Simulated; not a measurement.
Defect migration in Cs2ZrF6 (P-3m1): Cs vacancy, charge state -1. Level of theory: PBE, PAW (plane waves to 420 eV).

72-site cell at the relaxed PBE lattice, the Γ point alone, smearing 0.01 eV, spin-restricted, no finite-size correction. Energies are static. Spin-orbit coupling is left out. The charge state is imposed; whether it is stable for some Fermi level was not computed. Forms of the defect that were not tried may lie lower.

Image 5 of the converged band (a nearby Cs atom hops onto the vacant site), 0.85 eV above the start, with the true forces in eV/Å:

```xyz
71
Lattice="13.032 0.000 0.000 -6.516 11.286 0.000 0.000 0.000 10.333" Properties=species:S:1:pos:R:3:forces:R:3 pbc="T T T"
Cs     3.247     1.826     6.563    0.0011   -0.0358    0.0325
Cs     0.031     7.497     1.602   -0.0106    0.0002   -0.0085
Cs    -0.233     7.621     6.913   -0.0126    0.0016    0.0029
Cs     9.765     2.062     1.699    0.0007   -0.0333   -0.0262
Cs     9.764     1.894     6.712    0.0001   -0.0056   -0.0014
Cs     6.466     7.498     1.604    0.0106    0.0000   -0.0093
Cs     6.730     7.620     6.910    0.0138    0.0010    0.0033
Cs     0.186     3.662     3.433   -0.0104    0.0093    0.0072
Cs    -0.073     3.768     8.715   -0.0081   -0.0012   -0.0008
Cs    -3.265     9.375     3.800   -0.0011   -0.0127   -0.0180
Cs    -3.268    11.892    10.780    0.0035    0.4974    0.3419
Cs     6.312     3.660     3.431    0.0083    0.0102    0.0092
Cs     6.571     3.767     8.718    0.0067   -0.0017   -0.0018
Cs     3.249     9.365     3.603    0.0003    0.0008   -0.0061
Cs     3.250     9.189     8.597   -0.0018    0.0171    0.0013
Zr    -0.397    -0.034    -0.033   -0.0073   -0.0177   -0.0152
Zr    -0.041    -0.008     5.150    0.0283    0.0066   -0.0226
Zr    -3.268     5.780     0.043    0.0045    0.0013   -0.0123
Zr    -3.270     5.605     5.122    0.0016    0.0046    0.0039
Zr     6.895    -0.036    -0.028    0.0028   -0.0224   -0.0243
Zr     6.538    -0.010     5.154   -0.0317    0.0015   -0.0204
Zr     3.249     5.485    -0.042   -0.0015   -0.0174    0.0352
Zr     3.249     5.648     5.206   -0.0012   -0.0230   -0.0134
F      5.062     0.790     4.013    0.0101   -0.0050   -0.0107
F      5.488     0.822     9.108   -0.0500   -0.0242   -0.0182
F      1.796     6.443     4.027   -0.0008   -0.0067    0.0024
F      1.809     6.343     9.140   -0.0002   -0.0008   -0.0070
F     11.533     0.823     4.010   -0.0090    0.0040   -0.0039
F     11.216     0.826     9.164    0.0210   -0.0108   -0.0058
F      8.293     6.451     4.007    0.0024   -0.0063    0.0029
F      8.238     6.523     9.276   -0.0005   -0.0136   -0.0001
F     -1.828     4.900     1.189   -0.0017   -0.0158    0.0026
F     -1.812     4.807     6.292   -0.0020   -0.0034   -0.0024
F     -5.516    10.383     1.166    0.0525   -0.0260   -0.0328
F     -5.084    10.465     6.269   -0.0064    0.0007   -0.0181
F      4.766     4.717     1.058   -0.0091   -0.0072    0.0002
F      4.712     4.805     6.329    0.0028    0.0021    0.0002
F      1.802    10.448     1.144   -0.0226    0.0054   -0.0021
F      1.481    10.460     6.301    0.0086   -0.0019   -0.0042
F      3.246     3.924     4.132    0.0001    0.0017   -0.0024
F      3.248     3.759     9.202   -0.0002   -0.0184    0.0113
F      0.022     9.545     4.086    0.0040    0.0030   -0.0094
F      0.365     9.536     9.233    0.0062   -0.0219   -0.0084
F      9.747     3.875     4.072    0.0032   -0.0118   -0.0052
F      9.765     4.077     9.254   -0.0017   -0.0103    0.0066
F      6.467     9.549     4.080   -0.0031    0.0004   -0.0096
F      6.134     9.539     9.227   -0.0061   -0.0265   -0.0100
F     -0.318     1.683     1.057    0.0434   -0.0169   -0.0149
F     -0.027     1.721     6.222    0.0020   -0.0023   -0.0058
F     -3.268     7.456     1.178    0.0006   -0.0300    0.0225
F     -3.263     7.328     6.194   -0.0008   -0.0085   -0.0045
F      6.814     1.682     1.061   -0.0411   -0.0141   -0.0127
F      6.532     1.720     6.223   -0.0033    0.0006   -0.0040
F      3.249     7.178     1.080    0.0003   -0.0048   -0.0117
F      3.254     7.383     6.249   -0.0004    0.0046    0.0002
F      1.438     0.788     4.011   -0.0094   -0.0035   -0.0114
F      1.012     0.824     9.107    0.0484   -0.0241   -0.0200
F     -1.805     6.445     3.997   -0.0006   -0.0073    0.0042
F     -1.739     6.521     9.278   -0.0027   -0.0149    0.0018
F      8.000     0.810     4.013    0.0097    0.0061   -0.0063
F      8.316     0.823     9.170   -0.0208   -0.0106   -0.0064
F      4.702     6.439     4.025    0.0019   -0.0062    0.0009
F      4.689     6.341     9.140    0.0010    0.0004   -0.0079
F      1.730     4.720     1.058    0.0097   -0.0076   -0.0001
F      1.784     4.812     6.332   -0.0016    0.0008   -0.0021
F     -1.020    10.384     1.169   -0.0525   -0.0279   -0.0304
F     -1.454    10.471     6.274    0.0069   -0.0004   -0.0204
F      8.321     4.903     1.187    0.0014   -0.0183    0.0028
F      8.312     4.816     6.306   -0.0027   -0.0057   -0.0008
F      4.694    10.449     1.137    0.0237    0.0062   -0.0036
F      5.010    10.468     6.294   -0.0069   -0.0025   -0.0024
```
